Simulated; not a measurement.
# The Hf2NCl2 MXene monolayer under a gate, part 2 of 3

Aim: charge, voltage and capacitance of the Hf2NCl2 MXene monolayer in a field-effect set-up.

Plane-wave DFT, PBEsol-D3(BJ), built-in PAW (the session's first sound run).

So far. Step 2 (Relaxation): The lattice constant a goes from 3.217 to 3.329 Å.

### 3. Gated layer, added electrons 0, start network

The slab is cut off from its images along the normal. A charged sheet stands for each gate, the layer takes the opposite charge, and a barrier ahead of the sheet keeps electrons from leaking to it. The uncharged case sets the zero; a dense mesh is needed because few carriers fill a small part of the zone.

The cell differs from the one that the last finished run ended in (c 43.363 → 41.920 Å).

Input file input.yaml:

```yaml
crystal:
  lattice:
    - [3.3288957768, 0.0, 0.0]
    - [-1.6644478884, 2.8829083093, 0.0]
    - [0.0, 0.0, 41.9198927789]
  atoms:
    - { symbol: Cl, position: [0.3333333333, 0.6666666667, 0.4317759135] }
    - { symbol: Hf, position: [0.6666666667, 0.3333333333, 0.4735547254] }
    - { symbol: "N", position: [0.0, 0.0, 0.5] }
    - { symbol: Hf, position: [0.3333333333, 0.6666666667, 0.5264452746] }
    - { symbol: Cl, position: [0.6666666667, 0.3333333333, 0.5682240865] }
  periodic: [true, true, false]
  symmetry: { detect: true }
kpoints:
  mp_grid: { grid: [42, 42, 1] }
  band_path:
    path: [[0, 0, 0], [0.5, 0, 0], [0.33333333, 0.33333333, 0], [0, 0, 0]]
    npoints: 16
hamiltonian:
  xc: pbesol
  dispersion: d3bj
scf:
  occupations: { method: fermi_dirac, width: 0.05 }
  convergence: { dr2_threshold: 1.0e-10 }
output:
  forces: true
  eigenvalues: true
  dos: { projected: true, e_range: [-3, 3], de: 0.01 }
  write_potential: true
  write_density: true
  volumetric_format: npy
  elf: true
external_charges:
  - { charge: 0, barrier: 10, axis: 3, height: 26.82, sigma: 0.25 }
```

Started as:

```
> dft run input.yaml --threads 4 --pin off --max-ram 12288MiB --backend cpu --events-out ev --progress --plain --runs-dir out
```

Numbers of over 12 decimals in the logs are rounded to 6 here.

The log of the run:

```text
[...]
Crystal: 5 atoms, lattice volume = 402.301 Å³
Basis set: ecut = 420 eV, 7965 PW (Γ), exchange–correlation on 48×48×576 points (8 copies of the dense FFT grid, shifted against one another)
Bands: 43, of which v1, the nominal top of the filled ones, is band 36 counted from 1 (35 counted from 0)
Symmetry: 6 space group operations
k-points: 169 of 1764 (time reversal used)
[...]
SCF iter   1: F=—  HF=-33705.825397 eV  |F-HF|=—  |Δ(HF+E_count)|=         —  Δρ=3.62e-3  dr2=1.27e-1  ethr=1.77e-3  ⟨swp⟩=14.5  Hψ=53307  notcnv=0  defer=8
[...]
SCF iter  10: F=-33705.803137 eV  HF=-33705.803137 eV  |F-HF|=6.69e-10  |Δ(HF+E_count)|=   1.47e-8  Δρ=1.12e-7  dr2=3.48e-11  ethr=1.00e-12  ⟨swp⟩=27.4  Hψ=84622  notcnv=0
SCF 1 converged in 10 iterations: F = -33705.803137 eV  dr2 = 3.48e-11
[...]
NSCF: frozen V_eff on 49 k-points
[...]
SCF converged after 10 iterations
Free energy (F): -33705.803137 eV
[...]
Internal energy: -33705.794546 eV  (E = F + TS)
E sigma→0 (E₀):  -33705.798842 eV
Entropy (-TS):   -0.008592 eV (-1.718 meV/atom)
Fermi energy:    -3.355906 eV
[...]
--- Forces (eV/Å), atoms and charges each counted from 1 ---
  atom   1  Cl     0.00000000     0.00000000    -0.00056433
  atom   2  Hf     0.00000000    -0.00000000    -0.02792162
  atom   3  N      0.00000000     0.00000000     0.00027277
  atom   4  Hf     0.00000000     0.00000000     0.02545612
  atom   5  Cl     0.00000000    -0.00000000    -0.00832847
  external charge   1     0.00000000     0.00000000     0.01108553
  max |Σ_I F_I| component, the external charges' with the atoms': 1.67e-9 eV/Å
--- Band table (eV; the first three rows and the last of 169) ---
  k-point 0: bands = [... 32 lower, -7.5646, -7.5646, -4.0774, -4.0774, -2.9613, -2.5622, -2.2110, -1.0898, ... 3 higher]
  k-point 1: bands = [... 32 lower, -7.6004, -7.5745, -4.1065, -4.0630, -2.9595, -2.5250, -2.1919, -1.1137, ... 3 higher]
  k-point 2: bands = [... 32 lower, -7.7046, -7.6035, -4.1870, -4.0203, -2.9542, -2.4281, -2.1380, -1.1606, ... 3 higher]
  k-point 168: bands = [... 32 lower, -9.3668, -8.8876, -3.5482, -3.5481, -3.4094, -0.9560, -0.0661, -0.0645, ... 3 higher]
```

The job ended after 2.2 min (4 threads of Intel Xeon Platinum 8259CL at 2.50GHz (Skylake/Cascade Lake), shared host; peak memory 2.2 GiB; 8.7 min of CPU time).

In the SCF lines HF is the Harris–Foulkes energy and dr2 the Hartree energy of the density residual, in eV; the loop may stop once dr2 is under the threshold and the program's other checks hold. Hψ counts applications of the Hamiltonian.

Numbers from this step:

| Property | Result |
| --- | --- |
| energy at zero smearing | -33705.7988 eV |
| potential beyond the upper barrier and gate, less the barrier, from the Fermi level | 3.337 eV |

Running mean over a fixed 2.8 Å (it still follows the layers) of the planar mean; beyond a gate it holds the 10 eV model barrier. Electron's electrostatic potential energy less the Fermi level against z:

| z (Å) | electron's electrostatic potential energy less the Fermi level (eV) |
| --- | --- |
| 4 | 3.37 |
| 5 | 3.37 |
| 6 | 3.37 |
| 7 | 3.37 |
| 8 | 3.37 |
| 9 | 3.37 |
| 10 | 3.37 |
| 11 | 3.37 |
| 12 | 3.37 |
| 13 | 3.37 |
| 14 | 3.37 |
| 15 | 3.36 |
| 16 | 2.94 |
| 17 | -0.899 |
| 18 | -4.79 |
| 19 | -9.71 |
| 20 | -10.7 |
| 21 | -12.3 |
| 22 | -10.6 |
| 23 | -9.51 |
| 24 | -4.39 |
| 25 | -0.531 |
| 26 | 5.05 |
| 27 | 8.98 |
| 28 | 12.5 |
| 29 | 13.3 |
| 30 | 13.3 |
| 31 | 13.3 |
| 32 | 13.3 |
| 33 | 13.3 |
| 34 | 13.3 |
| 35 | 13.3 |
| 36 | 13.3 |
| 37 | 13.3 |
| 38 | 13.3 |

The density of states has structure finer than the step of the table below, so its rows give means over 0.1 eV, whole bins alone (the curve runs from -3 to 1.99 eV). Peaks (eV: height): -1.81: 1.86, -0.47: 2.77, 0.41: 3.85, 1.41: 3.64, 1.66: 6.64, 1.78: 5.95, 1.89: 5.95.

Density of states against energy, zero at the Fermi level; means over each step:

| energy (eV) | density of states (states/eV a cell) |
| --- | --- |
| -2.9 | 0.745 |
| -2.8 | 0.776 |
| -2.7 | 0.813 |
| -2.6 | 0.849 |
| -2.5 | 0.885 |
| -2.4 | 0.925 |
| -2.3 | 0.966 |
| -2.2 | 1.02 |
| -2.1 | 1.08 |
| -2.0 | 1.17 |
| -1.9 | 1.38 |
| -1.8 | 1.66 |
| -1.7 | 1.14 |
| -1.6 | 0.925 |
| -1.5 | 0.777 |
| -1.4 | 0.681 |
| -1.3 | 0.589 |
| -1.2 | 0.522 |
| -1.1 | 0.456 |
| -1.0 | 0.393 |
| -0.9 | 0.343 |
| -0.8 | 0.289 |
| -0.7 | 0.600 |
| -0.6 | 1.64 |
| -0.5 | 2.15 |
| -0.4 | 1.72 |
| -0.3 | 1.38 |
| -0.2 | 1.23 |
| -0.1 | 1.15 |
| 0.0 | 1.02 |
| 0.1 | 0.978 |
| 0.2 | 1.01 |
| 0.3 | 0.933 |
| 0.4 | 2.38 |
| 0.5 | 1.76 |
| 0.6 | 1.35 |
| 0.7 | 1.20 |
| 0.8 | 1.19 |
| 0.9 | 1.27 |
| 1.0 | 1.26 |
| 1.1 | 1.36 |
| 1.2 | 1.90 |
| 1.3 | 2.30 |
| 1.4 | 2.89 |
| 1.5 | 2.19 |
| 1.6 | 2.48 |
| 1.7 | 5.21 |
| 1.8 | 5.22 |
| 1.9 | 5.04 |

Projected DOS per atom over height of the atomic layer and energy from the Fermi level. Layers: Cl Hf N Hf Cl from below.

Ten even steps from '0' (0.01 states/eV) to '9' (1.77 states/eV), each cell a mean:
```
09390
07270
04140
03130
02020
02020
04040
02020
02020
02020
04040
03030
00000
00000
01010
01010
03030
02020
02020
02020
01010
01010
```
Columns: height of the atomic layer (Å) from 18.1 to 23.8 (not evenly spaced); rows upwards: energy from the Fermi level (eV) from -2.98 to 1.97.

Electronic bands along the path, in eV, zero at the Fermi level:

| point | band 32 | band 33 | band 34 | band 35 | band 36 | band 37 | band 38 | band 39 |
| --- | --- | --- | --- | --- | --- | --- | --- | --- |
| Γ | -4.79 | -4.21 | -4.21 | -0.72 | -0.72 | 0.39 | 0.79 | 1.14 |
| halfway | -5.28 | -5.17 | -4.78 | -2.23 | 0.42 | 0.58 | 1.66 | 1.88 |
| M | -5.45 | -5.44 | -4.90 | -3.14 | 1.41 | 2.16 | 2.46 | 2.60 |
| halfway | -5.85 | -5.76 | -5.49 | -2.12 | 1.03 | 1.15 | 2.18 | 3.31 |
| K | -6.01 | -6.01 | -5.53 | -0.19 | -0.19 | -0.05 | 2.40 | 3.29 |
| halfway | -5.52 | -5.48 | -5.25 | -1.81 | -0.63 | 1.74 | 1.81 | 2.08 |
| Γ | -4.79 | -4.21 | -4.21 | -0.72 | -0.72 | 0.39 | 0.79 | 1.14 |

Valence density in the ca plane at fractional y = 0.333, with atoms of Hf and Cl within 0.2 Å of it. It is the smooth field of the valence electrons, not physical close to the nuclei.

Values in e/Å³, 5 rows by 16 columns, each cell a mean:
```
 0  0  0  0  0  0  0  0  3  4  0  0  1  1  0  0
 0  0  0  0  0  0  0  0 10 14  0  0  1  1  0  0
 0  0  0  0  0  0  0  0  3  4  0  0  1  1  0  0
 0  0  0  0  0  0  0  0  0  0  0  1  0  0  0  0
 0  0  0  0  0  0  0  0  0  0  0  1  0  0  0  0
```
Columns run along c (16.0 Å, from fractional 0.26 to 0.64 of the cell), rows up along a (3.3 Å). Atoms in or near the plane, at fractional coordinates: Hf at (0.47, 0.67), Cl at (0.57, 0.67).

Electrostatic potential energy in the ca plane at fractional y = 0.333, with atoms of Hf and Cl within 0.2 Å of it. With pseudopotentials it is smooth inside the atoms' cores, unlike the true potential.

Ten even steps from '0' (-46 eV) to '9' (0 eV), each cell a mean:
```
99999999999999999999987533578888887568999999
99999999999999999999985100268888862004899999
99999999999999999999974010048999850002899999
99999999999999999999984000158898860003899999
99999999999999999999986311378888874236999999
99999999999999999999888756788877788789999999
99999999999999999998888888888766788999999999
99999999999999999998788888888655689999999999
99999999999999999998888877888766788899999999
```
Columns run along c (16.0 Å, from fractional 0.26 to 0.64 of the cell; values clipped at the 3rd and 97th percentile), rows up along a (3.3 Å). Atoms in or near the plane, at fractional coordinates: Hf at (0.47, 0.67), Cl at (0.57, 0.67).

ELF in the ca plane at fractional y = 0.333, with atoms of Hf and Cl within 0.2 Å of it. It is the smooth field of the valence electrons, not physical close to the nuclei.

Ten even steps from '0' (0.00) to '9' (0.89), each cell a mean:
```
00000000000012455213552232112699997520000000
00000000000000011137996223214898999741000000
00000000000000000159998323325874699841000000
00000000000000001148997323325886799741000000
00000000000001233125774223213799998631000000
00000000000024676421222332111378875310000000
00000000000136888741124542231123321000000000
00000000000147898742135642232111100000000000
00000000000135788621113442121246653100000000
```
Columns run along c (16.0 Å, from fractional 0.30 to 0.68 of the cell), rows up along a (3.3 Å). Atoms in or near the plane, at fractional coordinates: Hf at (0.47, 0.67), Cl at (0.57, 0.67).

There is no gap.

### 4. Gated layer, added electrons 3×10¹³ per cm²

Changes to input.yaml since step 3:

```diff
@@ -13,2 +13,3 @@
   symmetry: { detect: true }
+total_charge: -0.028791
 kpoints:
@@ -27,3 +28,2 @@
   eigenvalues: true
-  dos: { projected: true, e_range: [-3, 3], de: 0.01 }
   write_potential: true
@@ -31,4 +31,4 @@
   volumetric_format: npy
-  elf: true
 external_charges:
   - { charge: 0, barrier: 10, axis: 3, height: 26.82, sigma: 0.25 }
+  - { charge: 0.028791, axis: 3, height: 28.32, sigma: 0.42 }
```

The log of the run:

```text
[...]
Crystal: 5 atoms, lattice volume = 402.301 Å³
Basis set: ecut = 420 eV, 7965 PW (Γ), exchange–correlation on 48×48×576 points (8 copies of the dense FFT grid, shifted against one another)
Bands: 43, of which v1, the nominal top of the filled ones, is band 36 counted from 1 (35 counted from 0)
Symmetry: 6 space group operations
k-points: 169 of 1764 (time reversal used)
[...]
SCF iter   1: F=—  HF=-33709.017282 eV  |F-HF|=—  |Δ(HF+E_count)|=         —  Δρ=3.86e-2  dr2=1.46e1  ethr=3.10e-3  ⟨swp⟩=15.1  Hψ=52036  notcnv=0  defer=8
[...]
SCF iter  12: F=-33705.870962 eV  HF=-33705.870962 eV  |F-HF|=5.49e-9  |Δ(HF+E_count)|=   7.13e-9  Δρ=1.16e-7  dr2=2.43e-11  ethr=1.00e-12  ⟨swp⟩=29.7  Hψ=89643  notcnv=0
SCF 1 converged in 12 iterations: F = -33705.870962 eV  dr2 = 2.43e-11
[...]
SCF converged after 12 iterations
Free energy (F): -33705.870962 eV
[...]
Internal energy: -33705.862578 eV  (E = F + TS)
E sigma→0 (E₀):  -33705.866770 eV
Entropy (-TS):   -0.008384 eV (-1.677 meV/atom)
Fermi energy:    -2.307825 eV
[...]
--- Forces (eV/Å), atoms and charges each counted from 1 ---
  atom   1  Cl     0.00000000     0.00000000    -0.00570683
  atom   2  Hf    -0.00000000    -0.00000000     0.02135971
  atom   3  N      0.00000000    -0.00000000    -0.00226847
  atom   4  Hf     0.00000000     0.00000000    -0.10577186
  atom   5  Cl     0.00000000    -0.00000000     0.08611926
  external charge   1     0.00000000     0.00000000     0.01408282
  external charge   2     0.00000000     0.00000000    -0.00781347
  max |Σ_I F_I| component, the external charges' with the atoms': 1.15e-6 eV/Å
--- Band table (eV; the first three rows and the last of 169) ---
  k-point 0: bands = [... 32 lower, -6.5756, -6.5756, -3.0471, -3.0471, -1.9484, -1.5456, -1.2266, -0.0716, ... 3 higher]
  k-point 1: bands = [... 32 lower, -6.6113, -6.5855, -3.0765, -3.0328, -1.9464, -1.5083, -1.2069, -0.1004, ... 3 higher]
  k-point 2: bands = [... 32 lower, -6.7149, -6.6141, -3.1579, -2.9902, -1.9405, -1.4112, -1.1514, -0.1560, ... 3 higher]
  k-point 168: bands = [... 32 lower, -8.3392, -7.8580, -2.5318, -2.5154, -2.3977, 0.0390, 0.9505, 0.9518, ... 3 higher]
```

It took 3 min on 4 threads; peak memory 2.1 GiB.

This step gave:

```yaml
energy_at_zero_smearing: -33705.8668 eV
potential_beyond_the_upper_barrier_and_gate_less_the_barrier_from_the_fermi_level: 1.250 eV
```

Electronic bands along the path, in eV, zero at the Fermi level:

| point | band 32 | band 33 | band 34 | band 35 | band 36 | band 37 | band 38 | band 39 |
| --- | --- | --- | --- | --- | --- | --- | --- | --- |
| Γ | -4.87 | -4.27 | -4.27 | -0.74 | -0.74 | 0.36 | 0.76 | 1.08 |
| halfway | -5.33 | -5.25 | -4.83 | -2.26 | 0.38 | 0.56 | 1.61 | 1.84 |
| M | -5.51 | -5.48 | -4.95 | -3.17 | 1.37 | 2.13 | 2.44 | 2.53 |
| halfway | -5.88 | -5.81 | -5.51 | -2.15 | 0.99 | 1.12 | 2.14 | 3.26 |
| K | -6.07 | -6.03 | -5.55 | -0.22 | -0.21 | -0.09 | 2.35 | 3.26 |
| halfway | -5.57 | -5.54 | -5.30 | -1.84 | -0.66 | 1.69 | 1.79 | 2.04 |
| Γ | -4.87 | -4.27 | -4.27 | -0.74 | -0.74 | 0.36 | 0.76 | 1.08 |

Force by atom:

| atom | x (eV/Å) | y (eV/Å) | z (eV/Å) | size |
| --- | --- | --- | --- | --- |
| Cl1 | 0.000 | 0.000 | -0.006 | 0.006 |
| Hf2 | 0.000 | 0.000 | 0.021 | 0.021 |
| N3 | 0.000 | 0.000 | -0.002 | 0.002 |
| Hf4 | 0.000 | 0.000 | -0.106 | 0.106 |
| Cl5 | 0.000 | 0.000 | 0.086 | 0.086 |

Against the uncharged case this takes +2.09 V.

### 5. Gated layer, added electrons -3×10¹³ per cm²

Changes to input.yaml since step 4:

```diff
@@ -13,3 +13,3 @@
   symmetry: { detect: true }
-total_charge: -0.028791
+total_charge: 0.028791
 kpoints:
@@ -33,2 +33,2 @@
   - { charge: 0, barrier: 10, axis: 3, height: 26.82, sigma: 0.25 }
-  - { charge: 0.028791, axis: 3, height: 28.32, sigma: 0.42 }
+  - { charge: -0.028791, axis: 3, height: 28.32, sigma: 0.42 }
```

The log of the run:

```text
[...]
Crystal: 5 atoms, lattice volume = 402.301 Å³
Basis set: ecut = 420 eV, 7965 PW (Γ), exchange–correlation on 48×48×576 points (8 copies of the dense FFT grid, shifted against one another)
Bands: 43, of which v1, the nominal top of the filled ones, is band 35 counted from 1 (34 counted from 0)
Symmetry: 6 space group operations
k-points: 169 of 1764 (time reversal used)
[...]
--- Band table (eV; the first three rows and the last of 169) ---
  k-point 0: bands = [... 31 lower, -9.1432, -8.5531, -8.5531, -5.1191, -5.1191, -3.9887, -3.5888, -3.2168, ... 4 higher]
  k-point 1: bands = [... 31 lower, -9.1471, -8.5889, -8.5631, -5.1478, -5.1046, -3.9869, -3.5519, -3.1982, ... 4 higher]
  k-point 2: bands = [... 31 lower, -9.1590, -8.6928, -8.5922, -5.2274, -5.0617, -3.9819, -3.4556, -3.1457, ... 4 higher]
  k-point 168: bands = [... 31 lower, -10.3971, -10.3645, -9.9280, -4.5925, -4.5757, -4.4333, -1.9634, -1.0943, ... 4 higher]
[key lines of the parts left out:]
SCF converged after 12 iterations
Free energy (F): -33705.678592 eV
Fermi energy:    -4.414927 eV
```

The job ended after 3 min (4 threads; peak memory 2.2 GiB; 12 min of CPU time).

Against the uncharged case this takes -2.11 V.

### 6. Gated layer, added electrons 8×10¹³ per cm²

Changes to input.yaml since step 5:

```diff
@@ -13,3 +13,3 @@
   symmetry: { detect: true }
-total_charge: 0.028791
+total_charge: -0.076775
 kpoints:
@@ -33,2 +33,2 @@
   - { charge: 0, barrier: 10, axis: 3, height: 26.82, sigma: 0.25 }
-  - { charge: -0.028791, axis: 3, height: 28.32, sigma: 0.42 }
+  - { charge: 0.076775, axis: 3, height: 28.32, sigma: 0.42 }
```

The log of the run:

```text
[...]
Crystal: 5 atoms, lattice volume = 402.301 Å³
Basis set: ecut = 420 eV, 7965 PW (Γ), exchange–correlation on 48×48×576 points (8 copies of the dense FFT grid, shifted against one another)
Bands: 43, of which v1, the nominal top of the filled ones, is band 36 counted from 1 (35 counted from 0)
Symmetry: 6 space group operations
k-points: 169 of 1764 (time reversal used)
[...]
--- Band table (eV; the first three rows and the last of 169) ---
  k-point 0: bands = [... 32 lower, -4.9391, -4.9391, -1.3637, -1.3637, -0.3047, 0.1178, 0.3347, 1.5920, ... 3 higher]
  k-point 1: bands = [... 32 lower, -4.9741, -4.9486, -1.3938, -1.3495, -0.3019, 0.1549, 0.3550, 1.5388, ... 3 higher]
  k-point 2: bands = [... 32 lower, -5.0756, -4.9762, -1.4766, -1.3071, -0.2943, 0.2501, 0.4140, 1.4533, ... 3 higher]
  k-point 168: bands = [... 32 lower, -6.6537, -6.1747, -0.8715, -0.8284, -0.7466, 1.6609, 2.6076, 2.6105, ... 3 higher]
[key lines of the parts left out:]
SCF converged after 12 iterations
Free energy (F): -33705.860089 eV
Fermi energy:    -0.595780 eV
```

Run time: 2.6 min. Hardware: 4 threads; peak memory 2.2 GiB.

Against the uncharged case this takes +5.49 V.

### 7. Gated layer, added electrons -8×10¹³ per cm²

Changes to input.yaml since step 6:

```diff
@@ -13,3 +13,3 @@
   symmetry: { detect: true }
-total_charge: -0.076775
+total_charge: 0.076775
 kpoints:
@@ -33,2 +33,2 @@
   - { charge: 0, barrier: 10, axis: 3, height: 26.82, sigma: 0.25 }
-  - { charge: 0.076775, axis: 3, height: 28.32, sigma: 0.42 }
+  - { charge: -0.076775, axis: 3, height: 28.32, sigma: 0.42 }
```

The log of the run:

```text
[...]
Crystal: 5 atoms, lattice volume = 402.301 Å³
Basis set: ecut = 420 eV, 7965 PW (Γ), exchange–correlation on 48×48×576 points (8 copies of the dense FFT grid, shifted against one another)
Bands: 43, of which v1, the nominal top of the filled ones, is band 35 counted from 1 (34 counted from 0)
Symmetry: 6 space group operations
k-points: 169 of 1764 (time reversal used)
[...]
k-point 0: bands = [... 31 lower, -10.8448, -10.1954, -10.1954, -6.8753, -6.8753, -5.7271, -5.3171, -4.9264, ... 4 higher]
  k-point 1: bands = [... 31 lower, -10.8490, -10.2305, -10.2052, -6.9035, -6.8608, -5.7251, -5.2812, -4.9084, ... 4 higher]
  k-point 2: bands = [... 31 lower, -10.8617, -10.3322, -10.2338, -6.9818, -6.8176, -5.7198, -5.1868, -4.8576, ... 4 higher]
  k-point 168: bands = [... 31 lower, -12.0714, -12.0298, -11.6809, -6.3535, -6.3083, -6.1616, -3.6642, -2.8309, ... 4 higher]
[key lines of the parts left out:]
SCF converged after 12 iterations
Free energy (F): -33705.343392 eV
Fermi energy:    -6.199369 eV
```

Run time: 2.7 min. Hardware: 4 threads; peak memory 2.2 GiB.

The electronic bands at the labelled points (eV, zero at the Fermi level):

| point | band 32 | band 33 | band 34 | band 35 | band 36 | band 37 | band 38 | band 39 |
| --- | --- | --- | --- | --- | --- | --- | --- | --- |
| Γ | -4.65 | -4.00 | -4.00 | -0.68 | -0.68 | 0.47 | 0.88 | 1.27 |
| halfway | -5.08 | -5.03 | -4.55 | -2.17 | 0.50 | 0.63 | 1.78 | 1.99 |
| M | -5.33 | -5.28 | -4.71 | -3.07 | 1.51 | 2.23 | 2.50 | 2.74 |
| halfway | -5.75 | -5.53 | -5.41 | -2.04 | 1.11 | 1.22 | 2.28 | 3.42 |
| K | -5.87 | -5.83 | -5.48 | -0.15 | -0.11 | 0.04 | 2.54 | 3.37 |
| halfway | -5.38 | -5.27 | -5.01 | -1.73 | -0.57 | 1.83 | 1.89 | 2.19 |
| Γ | -4.65 | -4.00 | -4.00 | -0.68 | -0.68 | 0.47 | 0.88 | 1.27 |

Against the uncharged case this takes -5.67 V.

(Continued in part 3 of 3.)

[Logs are printed without paths, hosts, clocks, repeated set-up lines and the standing remarks that a program may print on its own settings, such as how far it seeks lower states.]

[Hosts, paths, dates, database ids (printed as entryN), source tags and the programs' standing remarks are cut or masked in the printed files.]

[Maps of the electrostatic potential energy from the program leave out the sawtooth potential of an applied field or a dipole correction, so their vacuum need not be flat; planar profiles and work functions include it.]

[The density of states shown here was stored with 400 of the rows of the run's finer table, so its peaks can read low, often by over a quarter, or be missed, and its means over a window can be off by a tenth or more.]
